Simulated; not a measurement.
Job for 2,3-dichlorobuta-1,3-diene (C₄H₄Cl₂), SMILES C=C(Cl)C(=C)Cl, B3LYP-D3(BJ)/def2-SVP.

Input for the program:
```yaml
crystal:
  periodic: [false, false, false]
  atoms:
    - {symbol: C, position_ang: [1.80417448, 0.43061411, -0.00000000]}
    - {symbol: C, position_ang: [0.48128826, 0.54873744, 0.00000000]}
    - {symbol: Cl, position_ang: [-0.22593229, 2.13244991, -0.00000000]}
    - {symbol: C, position_ang: [-0.48128826, -0.54873744, -0.00000000]}
    - {symbol: C, position_ang: [-1.80417448, -0.43061411, 0.00000000]}
    - {symbol: Cl, position_ang: [0.22593229, -2.13244991, 0.00000000]}
    - {symbol: H, position_ang: [2.44417979, 1.29407698, -0.00000000]}
    - {symbol: H, position_ang: [2.27569062, -0.53546922, 0.00000001]}
    - {symbol: H, position_ang: [-2.27569062, 0.53546922, -0.00000001]}
    - {symbol: H, position_ang: [-2.44417979, -1.29407698, 0.00000000]}
basis:
  gaussian:
    orbitals: def2-SVP
hamiltonian:
  xc: b3lyp
  dispersion: d3bj
relax: {f_tol: 0.002, max_steps: 200}
```

Program output:

```
WARN dft: RAYON_NUM_THREADS=1 ignored (pool sized by the plan → 1); use --threads N
Functional definition: B3LYP
integrals: 0.07 GiB planned
1235 factors; integrals over basis functions are off by at most 4.8e-4 eV
mean field: 0.55 GiB planned
mean field evaluation 1: about -29238.9071 eV, gradient 5.5e1 eV
mean field evaluation 2: about -29235.3595 eV, gradient 6.5e1 eV
mean field evaluation 4: about -29246.9650 eV, gradient 4.4e0 eV
mean field evaluation 8: about -29247.0515 eV, gradient 4.2e-2 eV
mean field evaluation 16: about -29247.0515 eV, gradient 6.5e-6 eV
mean field -29247.05150320 eV, -1074.8093183789 hartree, gradient 6.2e-6 eV, S^2 0.000000; 0 other end points of the search recorded, 0 dependent functions left out
the calculation of the forces begins
reference -29247.05173171 eV, -1074.8093267768 hartree; 31, 31 occupied and 81, 81 virtual orbitals, 1235 factors
relax step   1: F+E_penalty+E_count = -29247.57951156 eV  Δ(F+E_penalty+E_count) = +0.000e0 eV  max|allowed force component| = 6.014e-1 eV/Å  Δτ_max = 0.0000 Å  (30 SCF iters, accepted)
these checks for a lower state are left out or cut short: starts, cluster_reference, orbital_swaps, neighbouring_geometries, increment
integrals: 0.07 GiB planned
1235 factors; integrals over basis functions are off by at most 5.0e-4 eV
mean field: 0.55 GiB planned
mean field -29247.09772517 eV, -1074.8110170051 hartree, gradient 2.5e-5 eV, S^2 0.000000; 0 other end points of the search recorded, 0 dependent functions left out
the calculation of the forces begins
reference -29247.09795489 eV, -1074.8110254470 hartree; 31, 31 occupied and 81, 81 virtual orbitals, 1235 factors
relax step   2: F+E_penalty+E_count = -29247.62227995 eV  Δ(F+E_penalty+E_count) = -4.277e-2 eV  max|allowed force component| = 2.654e-1 eV/Å  Δτ_max = 0.0224 Å  (32 SCF iters, accepted)
these checks for a lower state are left out or cut short: starts, cluster_reference, orbital_swaps, neighbouring_geometries, increment
integrals: 0.07 GiB planned
1235 factors; integrals over basis functions are off by at most 5.1e-4 eV
mean field: 0.55 GiB planned
mean field evaluation 32: about -29247.1049 eV, gradient 2.6e-5 eV
mean field -29247.10490914 eV, -1074.8112810110 hartree, gradient 2.6e-5 eV, S^2 0.000000; 0 other end points of the search recorded, 0 dependent functions left out
the calculation of the forces begins
reference -29247.10513918 eV, -1074.8112894648 hartree; 31, 31 occupied and 81, 81 virtual orbitals, 1235 factors
relax step   3: F+E_penalty+E_count = -29247.62824688 eV  Δ(F+E_penalty+E_count) = -5.967e-3 eV  max|allowed force component| = 1.057e-1 eV/Å  Δτ_max = 0.0108 Å  (33 SCF iters, accepted)
these checks for a lower state are left out or cut short: starts, cluster_reference, orbital_swaps, neighbouring_geometries, increment
integrals: 0.07 GiB planned
1235 factors; integrals over basis functions are off by at most 5.1e-4 eV
mean field: 0.55 GiB planned
mean field -29247.10553014 eV, -1074.8113038326 hartree, gradient 2.5e-5 eV, S^2 0.000000; 0 other end points of the search recorded, 0 dependent functions left out
the calculation of the forces begins
reference -29247.10576015 eV, -1074.8113122852 hartree; 31, 31 occupied and 81, 81 virtual orbitals, 1235 factors
relax step   4: F+E_penalty+E_count = -29247.62868683 eV  Δ(F+E_penalty+E_count) = -4.399e-4 eV  max|allowed force component| = 4.972e-2 eV/Å  Δτ_max = 0.0019 Å  (25 SCF iters, accepted)
these checks for a lower state are left out or cut short: starts, cluster_reference, orbital_swaps, neighbouring_geometries, increment
integrals: 0.07 GiB planned
1235 factors; integrals over basis functions are off by at most 5.1e-4 eV
mean field: 0.55 GiB planned
mean field -29247.10555423 eV, -1074.8113047176 hartree, gradient 9.6e-6 eV, S^2 0.000000; 0 other end points of the search recorded, 0 dependent functions left out
the calculation of the forces begins
reference -29247.10578420 eV, -1074.8113131690 hartree; 31, 31 occupied and 81, 81 virtual orbitals, 1235 factors
relax step   5: F+E_penalty+E_count = -29247.62875398 eV  Δ(F+E_penalty+E_count) = -6.715e-5 eV  max|allowed force component| = 1.255e-2 eV/Å  Δτ_max = 0.0011 Å  (24 SCF iters, accepted)
these checks for a lower state are left out or cut short: starts, cluster_reference, orbital_swaps, neighbouring_geometries, increment
integrals: 0.07 GiB planned
1235 factors; integrals over basis functions are off by at most 5.1e-4 eV
mean field: 0.55 GiB planned
mean field -29247.10553351 eV, -1074.8113039564 hartree, gradient 1.9e-5 eV, S^2 0.000000; 0 other end points of the search recorded, 0 dependent functions left out
the calculation of the forces begins
reference -29247.10576349 eV, -1074.8113124078 hartree; 31, 31 occupied and 81, 81 virtual orbitals, 1235 factors
relax step   6: F+E_penalty+E_count = -29247.62875863 eV  Δ(F+E_penalty+E_count) = -4.653e-6 eV  max|allowed force component| = 1.302e-3 eV/Å  Δτ_max = 0.0004 Å  (21 SCF iters, accepted)
integrals: 0.07 GiB planned
1235 factors; integrals over basis functions are off by at most 5.1e-4 eV
mean field: 0.55 GiB planned
mean field evaluation 64: about -29247.1055 eV, gradient 1.2e-3 eV
mean field -29247.10553351 eV, -1074.8113039564 hartree, gradient 1.9e-5 eV, S^2 0.000000; 1 other end points of the search recorded, 0 dependent functions left out
the calculation of the forces begins
reference -29247.10576349 eV, -1074.8113124078 hartree; 31, 31 occupied and 81, 81 virtual orbitals, 1235 factors
Total energy: -29247.62898861 eV, -1074.8305405763 hartree
Atom 0 at     1.819946     0.435953     0.000000 Å, force     0.000660     0.000618     0.000000 eV/Å
Atom 1 at     0.485821     0.555056     0.000000 Å, force     0.000186     0.001239    -0.000000 eV/Å
Atom 2 at    -0.223517     2.164103    -0.000000 Å, force     0.000778     0.000779     0.000000 eV/Å
Atom 3 at    -0.485821    -0.555056    -0.000000 Å, force    -0.000186    -0.001239     0.000000 eV/Å
Atom 4 at    -1.819946    -0.435953    -0.000000 Å, force    -0.000660    -0.000618    -0.000000 eV/Å
Atom 5 at     0.223517    -2.164103     0.000000 Å, force    -0.000778    -0.000779    -0.000000 eV/Å
Atom 6 at     2.458623     1.319485     0.000000 Å, force    -0.001302    -0.000950    -0.000000 eV/Å
Atom 7 at     2.279964    -0.551658     0.000000 Å, force    -0.000122     0.000530     0.000000 eV/Å
Atom 8 at    -2.279964     0.551658    -0.000000 Å, force     0.000122    -0.000530    -0.000000 eV/Å
Atom 9 at    -2.458623    -1.319485    -0.000000 Å, force     0.001302     0.000950     0.000000 eV/Å
Dipole moment:    -0.000000    -0.000000    -0.000000 e Å
```

Self-consistency was reached.

Cost: roughly 29 core-seconds.
